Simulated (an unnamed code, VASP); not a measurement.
## BN (Qingsongite): VASP beside the unnamed code

Wanted: the spread between two codes on one cell, functional and k mesh. The cell comes out of the VASP series on this material, whose earlier steps may have relaxed, scaled or displaced it; both programs get it as it stands.

Method: plane waves, with VASP 6.6.1 beside it; zone-centre phonons at r2SCAN and band structure at HSE06, in the unnamed code.

## (1) The starting structure

Symmetry: F-43m, No. 216, cubic system. Conventional cell: a = 3.613 Å, b = 3.613 Å, c = 3.613 Å, α = 90.00°, β = 90.00°, γ = 90.00°. B has 4 N at 1.56 Å nearest. Nearest to N lie 4 B at 1.56 Å. Farther neighbours and most contacts between anions are not listed.

As a file:

```cif
data_structure
_symmetry_space_group_name_H-M 'P 1'
_symmetry_Int_Tables_number 1
_cell_length_a 2.5548
_cell_length_b 2.5548
_cell_length_c 2.5548
_cell_angle_alpha 60.000
_cell_angle_beta 60.000
_cell_angle_gamma 60.000
_cell_volume 11.79
loop_
_atom_site_label
_atom_site_type_symbol
_atom_site_fract_x
_atom_site_fract_y
_atom_site_fract_z
_atom_site_occupancy
B1 B 0.00000 0.00000 0.00000 1
N2 N 0.25000 0.25000 0.25000 1
```

## (2) VASP: zone-centre phonons, r2SCAN

Second derivatives magnify differences that forces hide, and they need a tight electronic threshold.

Lines of VASP's logs that name or quote its potential files are left out.

File INCAR:

```
SYSTEM = BN
PREC = Accurate
ENCUT = 520
EDIFF = 1E-08
NELM = 100
ISMEAR = 0
SIGMA = 0.05
LREAL = .FALSE.
ALGO = Normal
METAGGA = R2SCAN
LASPH = .TRUE.
NBANDS = 10
LORBIT = 11
LWAVE = .FALSE.
LCHARG = .FALSE.
KPAR = 2
IBRION = 6
NFREE = 2
POTIM = 0.015
ISIF = 2
NSW = 1
```

File POSCAR:

```
BN
1.0
    0.0000000000      1.8065386332      1.8065386332
    1.8065386332      0.0000000000      1.8065386332
    1.8065386332      1.8065386332      0.0000000000
B N
1 1
Direct
    0.0000000000      0.0000000000      0.0000000000
    0.2500000000      0.2500000000      0.2500000000
```

File KPOINTS:

```
Automatic mesh
0
Gamma
11 11 11
0 0 0
```

PAW data sets: B and N (PBE family, release 64).

Command:

```sh
mpirun -np 2 vasp_std
```

Numbers of over 12 decimals in the logs are rounded to 6 here.

The log of the run:

```text
[banner, memory and clock lines left out]
running    2 mpi-ranks, on    1 nodes
 distrk:  each k-point on    1 cores,    2 groups
 distr:  one band on    1 cores,    1 groups

 POSCAR found type information on POSCAR B N
 POSCAR found :  2 types and       2 ions
|                                                                             |
|               ----> ADVICE to this user running VASP <----                  |
|                                                                             |
|     You enforced a specific xc type in the INCAR file but a different       |
|     [... a line on the potential file left out ...]
|     I HOPE YOU KNOW WHAT YOU ARE DOING!                                     |
|                                                                             |

 LDA part: xc-table for (None), standard interpolation
 POSCAR, INCAR and KPOINTS ok, starting setup
 FFT: planning ... GRIDC
 FFT: planning ... GRID_SOFT
 FFT: planning ... GRID
 WAVECAR not read
 entering main loop
       N       E                     dE             d eps       ncg     rms          rms(c)
DAV:   1     0.904430911182E+01    0.90443E+01   -0.53323E+03  1120   0.823E+02
DAV:   2    -0.218577615104E+02   -0.30902E+02   -0.29733E+02  1426   0.180E+02
DAV:   3    -0.224167671453E+02   -0.55901E+00   -0.55835E+00  1332   0.217E+01
DAV:   4    -0.224175530938E+02   -0.78595E-03   -0.78594E-03  1208   0.888E-01
DAV:   5    -0.224175539076E+02   -0.81373E-06   -0.81373E-06  1284   0.289E-02    0.662E+00
DAV:   6    -0.191765197625E+02    0.32410E+01   -0.19443E+00  1202   0.875E+00    0.358E+00
DAV:   7    -0.191725883478E+02    0.39314E-02   -0.26777E-01  1186   0.412E+00    0.185E+00
DAV:   8    -0.191722993275E+02    0.28902E-03   -0.45159E-02  1210   0.148E+00    0.167E-01
DAV:   9    -0.191717998742E+02    0.49945E-03   -0.61056E-03  1318   0.569E-01    0.959E-02
DAV:  10    -0.191718009157E+02   -0.10414E-05   -0.42914E-04  1218   0.175E-01    0.314E-02
DAV:  11    -0.191718018872E+02   -0.97155E-06   -0.42568E-05  1230   0.535E-02    0.835E-03
DAV:  12    -0.191718028078E+02   -0.92054E-06   -0.12541E-06  1268   0.108E-02    0.170E-03
DAV:  13    -0.191718029084E+02   -0.10061E-06   -0.27129E-07  1242   0.355E-03    0.885E-04
DAV:  14    -0.191718029346E+02   -0.26218E-07   -0.12877E-08   714   0.107E-03    0.289E-04
DAV:  15    -0.191718029335E+02    0.10431E-08   -0.11809E-09   624   0.300E-04
   1 F= -.19171803E+02 E0= -.19171803E+02  d E =-.209149E-11
[...]
2 F= -.19169068E+02 E0= -.19169068E+02  d E =-.524748E-15
[...]
3 F= -.19169068E+02 E0= -.19169068E+02  d E =-.527397E-15
[...]
4 F= -.19169068E+02 E0= -.19169068E+02  d E =-.527660E-15
 Finite differences progress:
  Degree of freedom:   2/  2
  Displacement:        1/  2
  Total:               3/  4
 bond charge predicted
       N       E                     dE             d eps       ncg     rms          rms(c)
DAV:   1    -0.191698109967E+02   -0.74296E-03   -0.23922E+00  4342   0.117E+01    0.329E-01
DAV:   2    -0.191694715768E+02    0.33942E-03   -0.12662E-02  4940   0.118E+00    0.192E-01
DAV:   3    -0.191690729933E+02    0.39858E-03   -0.28086E-03  4628   0.447E-01    0.418E-02
DAV:   4    -0.191690700419E+02    0.29514E-05   -0.12592E-04  4892   0.117E-01    0.312E-02
DAV:   5    -0.191690680750E+02    0.19669E-05   -0.15252E-05  4788   0.373E-02    0.678E-03
DAV:   6    -0.191690679999E+02    0.75180E-07   -0.37148E-06  4922   0.179E-02    0.382E-03
DAV:   7    -0.191690680315E+02   -0.31634E-07   -0.20939E-07  4742   0.430E-03    0.129E-03
DAV:   8    -0.191690680252E+02    0.62821E-08   -0.10431E-08  2596   0.963E-04
   5 F= -.19169068E+02 E0= -.19169068E+02  d E =-.526604E-15
 Finite differences progress:
  Degree of freedom:   2/  2
  Displacement:        2/  2
  Total:               4/  4
```

Parts of OUTCAR (step 2):

```text
ion  position               nearest neighbor table
   1  0.000  0.000  0.000-   2 1.56   2 1.56   2 1.56   2 1.56
   2  0.250  0.250  0.250-   1 1.56   1 1.56   1 1.56   1 1.56

  LATTYP: Found a face centered cubic cell.
 ALAT       =     3.6130772664

 Subroutine GETGRP returns: Found 24 space group operations
 (whereof 24 operations were pure point group operations)

The static configuration has the point symmetry T_d .

 Found     56 irreducible k-points:

   k-points           NKPTS =     56   k-points in BZ     NKDIM =     56   number of bands    NBANDS=     10

   dimension x,y,z NGX =    20 NGY =   20 NGZ =   20
   dimension x,y,z NGXF=    40 NGYF=   40 NGZF=   40

   ENCUT  =  520.0 eV  38.22 Ry    6.18 a.u.   4.75  4.75  4.75*2*pi/ulx,y,z

   NELECT =       8.0000    total number of electrons

 k-points in reciprocal lattice and weights: Automatic mesh
   0.00000000  0.00000000  0.00000000       0.001
   0.09090909  0.00000000  0.00000000       0.006
   0.18181818  0.00000000  0.00000000       0.006
   0.27272727  0.00000000  0.00000000       0.006
   0.36363636  0.00000000  0.00000000       0.006
   0.45454545  0.00000000  0.00000000       0.006
   0.09090909  0.09090909  0.00000000       0.005
   0.18181818  0.09090909  0.00000000       0.018
   0.27272727  0.09090909  0.00000000       0.018
[...]
-0.36363636  0.45454545  0.18181818       0.018
  -0.27272727  0.45454545  0.18181818       0.018

 average (electrostatic) potential at core
       1 -25.9481       2 -63.2552

 E-fermi :   7.6462

 k-point     1 :       0.0000    0.0000    0.0000
  band No.  band energies     occupation
      1     -14.0478      2.00000
      2       7.1198      2.00000
      3       7.2642      2.00000
      4       7.3991      2.00000
      5      16.6949      0.00000
      6      16.7922      0.00000
      7      16.9058      0.00000
      8      18.3529      0.00000
      9      33.4237      0.00000
    ...

 k-point     2 :       0.0909    0.0000    0.0000
  band No.  band energies     occupation
      1     -13.8396      2.00000
      2       6.0619      2.00000
      3       6.9974      2.00000
      4       7.1753      2.00000
      5      17.0331      0.00000
      6      17.0478      0.00000
      7      17.2207      0.00000
      8      19.0756      0.00000
      9      33.1799      0.00000
    ...

 k-point     3 :       0.1818    0.0000    0.0000
  band No.  band energies     occupation
      1     -13.2253      2.00000
      2       3.5992      2.00000
      3       6.4672      2.00000
      4       6.6496      2.00000
      5      17.3770      0.00000
      6      17.7757      0.00000
      7      17.9929      0.00000
      8      20.6900      0.00000
      9      32.0685      0.00000
    ...

  Total        0.0049371      0.0070085      0.0070085      0.0000000      0.0136803      0.0000000
  in kB        0.6708210      0.9522841      0.9522841      0.0000000      1.8588043      0.0000000
  external PRESSURE =       0.8584631 kB  Pullay stress =       0.0000000 kB

  energy-cutoff  :      520.00
  volume of cell :       11.79
      direct lattice vectors                 reciprocal lattice vectors
     0.000000000  1.806538633  1.806538633    -0.276772382  0.276772382  0.276772382
     1.806538633  0.000000000  1.806538633     0.276772382 -0.276772382  0.276772382
     1.806538633  1.806538633  0.000000000     0.276772382  0.276772382 -0.276772382

 POSITION                                       TOTAL-FORCE (eV/Angst)
 -----------------------------------------------------------------------------------
      0.00000      0.00000      0.00000        -0.364629      0.000000      0.000000
      0.88827      0.90327      0.90327         0.364629     -0.000000     -0.000000
 -----------------------------------------------------------------------------------
    total drift:                                0.000024     -0.000001     -0.000001

  FREE ENERGIE OF THE ION-ELECTRON SYSTEM (eV)
  ---------------------------------------------------
  free  energy   TOTEN  =       -19.1690680252 eV

  energy  without entropy=      -19.1690680252  energy(sigma->0) =      -19.16906803

 Eigenvectors and eigenvalues of the dynamical matrix
 ----------------------------------------------------

   1 f  =   31.206413 THz   196.075674 2PiTHz 1040.933880 cm-1   129.059295 meV
             X         Y         Z           dx          dy          dz
      0.000000  0.000000  0.000000    -0.000000   -0.751183    0.000000
      0.903269  0.903269  0.903269    -0.000000    0.660094    0.000000

   2 f  =   31.206413 THz   196.075674 2PiTHz 1040.933880 cm-1   129.059295 meV
             X         Y         Z           dx          dy          dz
      0.000000  0.000000  0.000000    -0.000000   -0.000000   -0.751183
      0.903269  0.903269  0.903269     0.000000   -0.000000    0.660094

   3 f  =   31.206413 THz   196.075674 2PiTHz 1040.933880 cm-1   129.059295 meV
             X         Y         Z           dx          dy          dz
      0.000000  0.000000  0.000000     0.751183   -0.000000    0.000000
      0.903269  0.903269  0.903269    -0.660094    0.000000    0.000000

   4 f/i=    0.000237 THz     0.001491 2PiTHz    0.007915 cm-1     0.000981 meV
             X         Y         Z           dx          dy          dz
      0.000000  0.000000  0.000000    -0.399883   -0.522739    0.050605
      0.903269  0.903269  0.903269    -0.455065   -0.594874    0.057588

   5 f/i=    0.000237 THz     0.001491 2PiTHz    0.007915 cm-1     0.000981 meV
             X         Y         Z           dx          dy          dz
      0.000000  0.000000  0.000000    -0.524547    0.400671   -0.006147
      0.903269  0.903269  0.903269    -0.596931    0.455961   -0.006995

   6 f/i=    0.000237 THz     0.001491 2PiTHz    0.007915 cm-1     0.000981 meV
             X         Y         Z           dx          dy          dz
      0.000000  0.000000  0.000000     0.025849    0.043937    0.658123
      0.903269  0.903269  0.903269     0.029416    0.050000    0.748940

 ELASTIC MODULI CONTR FROM IONIC RELAXATION (kBar)
 Direction    XX          YY          ZZ          XY          YZ          ZX
 --------------------------------------------------------------------------------
 XX          -0.0000      0.0000      0.0000      0.0000     -0.0000      0.0000
 YY           0.0000     -0.0000     -0.0000      0.0000      0.0000      0.0000
 ZZ           0.0000     -0.0000     -0.0000     -0.0000      0.0000      0.0000
 XY           0.0000      0.0000     -0.0000     -4.6774      0.0000      0.0000
 YZ          -0.0000      0.0000      0.0000      0.0000     -4.6774      0.0000
 ZX           0.0000      0.0000      0.0000      0.0000      0.0000     -4.6774
 --------------------------------------------------------------------------------

 total charge
# of ion       s       p       d       tot
------------------------------------------
    1        0.682   1.338   0.000   2.021
    2        1.228   2.792   0.000   4.020
--------------------------------------------------
tot          1.911   4.130   0.000   6.041

[... 3 further parts left out ...]
```

CONTCAR:

```
BN
   1.00000000000000
     0.0000000000000000    1.8065386332000000    1.8065386332000000
     1.8065386332000000    0.0000000000000000    1.8065386332000000
     1.8065386332000000    1.8065386332000000    0.0000000000000000
  B               N
     1     1
Direct
     0.0000000000000000    0.0000000000000000    0.0000000000000000
     0.2541515857243057    0.2458484142756942    0.2458484142756942
```

The last energy, forces, stress and levels in OUTCAR belong to the last displaced cell, not to the cell of POSCAR.

## (3) the unnamed code: zone-centre phonons, r2SCAN

The unnamed code runs on its default PAW (the set named soft_2) files.

The same cell, functional, mesh and smearing now go to the unnamed code, which takes its cutoff from its data sets.

File input.yaml:

```yaml
crystal:
  lattice:
    - [0.0, 1.8065386332, 1.8065386332]
    - [1.8065386332, 0.0, 1.8065386332]
    - [1.8065386332, 1.8065386332, 0.0]
  atoms:
    - { symbol: B, position: [0.0, 0.0, 0.0] }
    - { symbol: "N", position: [0.25, 0.25, 0.25] }
hamiltonian:
  xc: r2scan
  pseudopotentials: { kind: paw }
kpoints:
  mp_grid: { grid: [11, 11, 11] }
scf:
  occupations: { method: gaussian, width: 0.05 }
phonons:
  method: dfpt
  qpoints: [[0, 0, 0]]
```

Command:

```sh
dft run input.yaml --threads 4 --pin off --max-ram 9216MiB --backend cpu --events-out ev --progress --plain --runs-dir out
```

The log of the run:

```text
Engine: dft, aarch64-unknown-linux-gnu
Pseudopotentials: kind: paw
Pseudopotential: B, paw, valence charge 3, recommended cutoff 500 eV (meta_gga), B.paw
Pseudopotential: N, paw, valence charge 5, recommended cutoff 500 eV (meta_gga), N.paw
Functional definition: r2SCAN
  parameter k0 = 0.174
  parameter k1 = 0.065
  parameter a1 = 4.9479
  exchange = r2scan_x(k0 = k0, k1 = k1, a1 = a1)
  correlation = r2scan_c
Crystal: 2 atoms, lattice volume = 11.792 Å³
Basis set: ecut = 500 eV, 307 PW (Γ), exchange–correlation on 100×100×100 points (125 copies of the dense FFT grid, shifted against one another)
Bands: 8, of which v1, the nominal top of the filled ones, is band 4 counted from 1 (3 counted from 0)
Symmetry: 24 space group operations
k-points: 216 of 1331 (irreducible under 4 space group operations, time reversal used)
Non-local potential: B, projectors of the file, l = 0: 2, l = 1: 2, l = 2: 1
Non-local potential: N, projectors of the file, l = 0: 2, l = 1: 2, l = 2: 1
PAW form: soft (Blöchl's): semilocal exchange-correlation on the pseudo side does not see the compensation charge
PAW frozen core: B, regenerated for the run's functional (the file was generated under x = pbe(κ = 0.804, μ = 0.219515), c = pbe(β = 0.066725))
PAW frozen core: N, regenerated for the run's functional (the file was generated under x = pbe(κ = 0.804, μ = 0.219515), c = pbe(β = 0.066725))
PAW one-centre angular grid: B, 302 points (default); XC on 160 Gauss nodes
PAW one-centre angular grid: N, 302 points (default); XC on 160 Gauss nodes
Initial density: superposition of atomic densities (neutral atoms: chi_scale 0, normalization atom), corrected by the library's trained network
Initial wavefunctions: pseudopotential atomic-orbital guess
Functional: x = r2scan, c = r2scan; τ floored in thin density (d = 2e-4 eV/Å³)
SCF iter   1: F=—  HF=-543.914498 eV  |F-HF|=—  |Δ(HF+E_count)|=         —  Δρ=1.17e-2  dr2=1.23e-2  dr2_τ=3.26e-1  ethr=1.77e-3  ⟨swp⟩=4.6  Hψ=11417  notcnv=0
preconditioner: auto → none  [insulator: Δε(μ)=5.052 eV  Ē_g=21.339 eV  σ=0.050 eV  W_gap=1.00  n_scr=0 (ndim 8)  ℏωp=30.6 eV  f_vac=0.000  D(μ)=0.00/eV (n_scr^D=0)  ε∞_Penn≈3.1]
SCF iter   2: F=—  HF=-544.006226 eV  |F-HF|=—  |Δ(HF+E_count)|=   9.17e-2  Δρ=6.52e-3  dr2=1.84e-3  dr2_τ=2.32e-4  ethr=1.54e-4  ⟨swp⟩=2.0  Hψ=5184  notcnv=0
SCF iter   3: F=—  HF=-544.006476 eV  |F-HF|=—  |Δ(HF+E_count)|=   2.50e-4  Δρ=1.62e-3  dr2=1.14e-4  dr2_τ=2.92e-5  ethr=2.30e-5  ⟨swp⟩=1.9  Hψ=2244  notcnv=0
SCF iter   4: F=—  HF=-544.006491 eV  |F-HF|=—  |Δ(HF+E_count)|=   1.51e-5  Δρ=1.64e-4  dr2=1.67e-6  dr2_τ=1.79e-7  ethr=1.43e-6  ⟨swp⟩=2.0  Hψ=2581  notcnv=0
SCF iter   5: F=—  HF=-544.006491 eV  |F-HF|=—  |Δ(HF+E_count)|=   2.47e-7  Δρ=6.33e-5  dr2=3.86e-7  dr2_τ=1.76e-8  ethr=2.08e-8  ⟨swp⟩=2.6  Hψ=2579  notcnv=0
SCF iter   6: F=—  HF=-544.006491 eV  |F-HF|=—  |Δ(HF+E_count)|=   2.06e-7  Δρ=1.13e-5  dr2=1.11e-8  dr2_τ=2.39e-10  ethr=4.82e-9  ⟨swp⟩=2.1  Hψ=2536  notcnv=0
SCF iter   7: F=-544.006491 eV  HF=-544.006491 eV  |F-HF|=1.59e-11  |Δ(HF+E_count)|=  9.04e-10  Δρ=5.64e-7  dr2=7.43e-12  dr2_τ=9.00e-12  ethr=1.00e-12  ⟨swp⟩=5.0  Hψ=8173  notcnv=0
SCF 1 converged in 7 iterations: F = -544.006491 eV  dr2 = 7.43e-12
  greatest PAW one-centre occupation: 0.796 electrons in one spin orbital (limit 2), on the N atom at site 1 (counted from 0), in its partial waves of l = 0
DFPT response loops at Γ: preconditioner auto → none (the input reference at scf.mixing.eps_inf says where Resta's filter doesn't serve); β = 0.50; Broyden in place of MSR1
SCF converged after 7 iterations
Free energy (F): -544.006491 eV
Harris-Foulkes:  -544.006491 eV  (|F-HF|=1.59e-11)
Internal energy: -544.006491 eV  (E = F + TS)
E sigma→0 (E₀):  -544.006491 eV
Fermi energy:    13.588249 eV
--- Per-component energies (eV) ---
  E_band       = 22.079632
  E_kinetic    = 185.996608
  E_local      = -175.046221  (includes V_loc(G=0)·N_el)
  E_nonlocal   = 55.861273
  E_hartree    = 49.593485
  E_xc         = -92.324342
  E_vxc        = -127.781091  (∫ρ·V_xc dr)
  E_paw        = -209.463939  (= ΣΔE_a)
  E_vpaw       = -23.136307  (= ΣTr[D̂ρ^β])
  E_aug_tail   = 0.000018  (compensation charges beyond the density's cutoff)
  E_vtau       = 6.998373  (kinetic-family band-sum trace: ∫τ·v_τ [+ j·A + Jᵃ·Aᵃ] dr)
  E_ewald      = -358.575367
  E_core_change = -0.048007  (= ΣΔE_core)
  E_smearing   = -0.000000  (= −TS)
  E_closure    = 0.000000  (closes the sum)
  Σ components = -544.006491   (vs F -544.006491, Δ=0.00e0)
--- Band table (eV; the first three rows and the last of 216) ---
  k-point 0: bands = ["-10.2721", "11.0347", "11.0347", "11.0347", "20.6076", "20.6076", "20.6076", "22.0811"]
  k-point 1: bands = ["-10.0639", "9.9180", "10.8157", "10.8157", "20.8459", "20.9454", "20.9454", "22.7925"]
  k-point 2: bands = ["-9.4494", "7.4304", "10.2987", "10.2987", "21.1638", "21.6928", "21.6928", "24.4080"]
  k-point 215: bands = ["-5.9592", "2.6665", "4.6388", "8.4597", "20.9756", "24.7928", "25.5420", "26.9752"]
--- Phonons (Γ-DFPT): 2 representative perturbations + reference, on 216 of 1331 k-points (Σ response iterations 10) ---
  k mesh reduced under 4 symmetry operations, with k and −k counted as one. Each operation leaves every solved perturbation unchanged. A smaller set is not considered because the functional reads the kinetic-energy density
  ASR residual: 6.469e-4 → 0.000e0 eV/Å²; symmetrization residual: 2.124e-6 eV/Å²
  ASR residual per site (eV/Å²): 1.42e-4 6.47e-4
  Γ frequencies (cm⁻¹): 0.00 0.00 0.00 1040.13 1040.13 1040.13
  non-analytic LO–TO correction: not included (Born effective charges unavailable; polar crystals: no LO–TO splitting at Γ)
--- Phonons (arbitrary-q DFPT): 1 explicit q-point ---
  q = [0, 0, 0] (of the zone-centre solve; hermiticity 1.75e-7, symmetrization 1.76e-15): -0.00 -0.00 0.00 1040.13 1040.13 1040.13
  sum rule: each row above includes the acoustic sum rule's correction from the zone centre's row sums; it moved no ω² by more than (3.54 cm⁻¹)²
```

Wall time 3.6 s (4 threads of Arm Neoverse V2, shared host); peak memory 0.52 GiB.

## (4) Comparison

Known differences besides the PAW data sets themselves: VASP keeps PBE cores, the unnamed code makes them for the functional; the cutoff is 500 eV in the unnamed code and 520 eV in VASP; VASP uses finite displacements, the unnamed code perturbation theory. Total energies have different zeros and are not compared.

Both answers:

| quantity | unnamed code | VASP | difference |
| --- | --- | --- | --- |
| mode 4 to 6 (cm⁻¹) | 1040.1 | 1040.9 | -0.08 % |

(Part 1 of 2 ends here.)

[Lines on the potential files, build, host, timing and source positions are cut from VASP's logs without a mark.]

[Logs are printed without paths, hosts, clocks, repeated set-up lines and the standing remarks that a program may print on its own settings, such as how far it seeks lower states.]

[Hosts, paths, dates, database ids (printed as entryN), source tags and the programs' standing remarks are cut or masked in the printed files.]
